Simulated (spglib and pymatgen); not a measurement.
```yaml
crystal:
  lattice:
    - [4.63788, 2.67768, 3.80205]
    - [-4.63788, 2.67768, 3.80205]
    - [0.00000, -5.35537, 3.80205]
  atoms:
    - { symbol: Sb, position: [0.87444, 0.87444, 0.87444] }
    - { symbol: Sb, position: [0.12556, 0.12556, 0.12556] }
    - { symbol: Sb, position: [0.37054, 0.62916, 0.11739] }
    - { symbol: Sb, position: [0.62946, 0.37084, 0.88261] }
    - { symbol: Sb, position: [0.11739, 0.37054, 0.62916] }
    - { symbol: Sb, position: [0.88261, 0.62946, 0.37084] }
    - { symbol: Sb, position: [0.62916, 0.11739, 0.37054] }
    - { symbol: Sb, position: [0.37084, 0.88261, 0.62946] }
    - { symbol: Pd, position: [0.00000, 0.00000, 0.50000] }
    - { symbol: Pd, position: [0.50000, 0.00000, 0.00000] }
    - { symbol: Pd, position: [0.00000, 0.50000, 0.00000] }
    - { symbol: Au, position: [0.50000, 0.50000, 0.50000] }
```

Question: Give the reciprocal lattice vectors (with 2π) and the volume of the Brillouin zone.

Answer: rows in 1/Å:
```
 0.6774   0.3911   0.5509
-0.6774   0.3911   0.5509
 0.0000  -0.7822   0.5509
```

Zone volume 0.8756 Å⁻³.

Question: Reduce the Γ-centred 6×6×6 Monkhorst–Pack mesh by symmetry and time reversal: how many points are left?

Answer: 40 of 216.

Structure: Materials Project mp-1219480, relaxed with DFT. (spglib and pymatgen; tolerance 0.01 Å.)
